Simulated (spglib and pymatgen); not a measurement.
## Y₂Al₃Si₂: one structure

Space group C2/m (No. 12); a = 10.1568 Å, b = 4.0405 Å, c = 6.6072 Å, α = γ = 90.00°, β = 101.15°

```tsv
atom	site	symmetry	x	y	z
Y	4i	m	0.1201	0.5000	0.3221
Al	4i	m	0.3056	0.0000	0.1319
Al	2a	2/m	0.0000	0.0000	0.0000
Si	4i	m	0.0919	0.0000	0.6415
```

Q: Which lines does a powder of this crystal give with Cu Kα radiation (λ = 1.54184 Å)?

A: Simulated powder pattern, Cu Kα, λ = 1.54184 Å (kinematic, ideal powder, no thermal factors, no anomalous dispersion; the 30 strongest lines at most, above 1 %, up to 2θ = 90°):

```csv
2θ (°),I/Imax (%),hkl
13.66,17,(001)
20.27,13,(-2 0 1)
23.76,19,(110)
24.55,22,(201)
26.61,8.7,(-1 1 1)
27.52,13,(002)
28.38,45,(111)
29.84,11,(-2 0 2)
34.97,43,(310)
35.28,100,(-1 1 2)
35.66,38,(-3 1 1)
35.85,13,(202)
36.03,16,(-4 0 1)
36.05,20,(400)
39.66,38,(311)
41.21,20,(-4 0 2)
41.80,18,(003)
44.87,33,(020)
48.42,17,(312)
50.26,11,(-4 0 3)+(113)
58.84,7.5,(-4 2 1)
58.85,9.4,(420)
60.13,10,(601)
62.55,12,(-4 2 2)
62.99,10,(023)
63.11,8.4,(-3 1 4)
68.76,18,(-7 1 1)
75.90,7.5,(-1 1 5)+(-4 0 5)
76.48,12,(-1 3 2)+(800)
78.06,9.3,(621)
```

The structure is the DFT-relaxed one (GGA, GGA+U or r2SCAN) of Materials Project entry mp-9177. By spglib and pymatgen, symprec 0.01 Å.
